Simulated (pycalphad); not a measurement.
All values are pycalphad results on the COST 507 light-alloy database (1999) (1 atm), not direct measurements. No gas phase is included, though pure Al would boil below 3050 K. The data set is of 1999 and partly superseded. Kinetics are ignored, which matters at the lower temperatures.

Molar enthalpy of Ta-6.229Al (wt.%) in equilibrium (SER reference):

| T (K) | H (kJ/mol) | phases |
|---|---|---|
| 3050 | 90.54 | liquid |
| 2900 | 84.77 | liquid |
| 2750 | 79.03 | liquid |
| 2600 | 73.36 | liquid |
| 2525 | 70.55 | liquid |
| 2450 | 66.65 | liquid + bcc |
| 2300 | 58.31 | liquid + bcc |
| 2150 | 33.23 | SIGMA + liquid |
| 2075 | 28.50 | SIGMA |
| 2000 | 26.15 | SIGMA |
| 1850 | 21.50 | SIGMA |
| 1700 | 16.91 | SIGMA |
| 1550 | 12.37 | SIGMA |
| 1400 | 7.86 | SIGMA |
| 1250 | 3.39 | SIGMA |
| 1100 | -1.05 | SIGMA |
| 950 | -5.47 | SIGMA |
| 800 | -9.84 | SIGMA |
| 650 | -14.01 | SIGMA |
| 500 | -18.05 | SIGMA |

Cooling from 2525 K to 2075 K, across the freezing range, releases 42.1 kJ/mol, or 315 J/g. The slope is 37 J/(mol K) in the liquid and 31 J/(mol K) just below the solidus, where it includes any heat of precipitation. Liquidus 2501 K, solidus 2088 K. Changes were sought between steps of 75 K, so a narrower field can be missed.

Database names, with the compositions (at.%) that they take in these runs: SIGMA: Ta 69-72 Al 28-31.
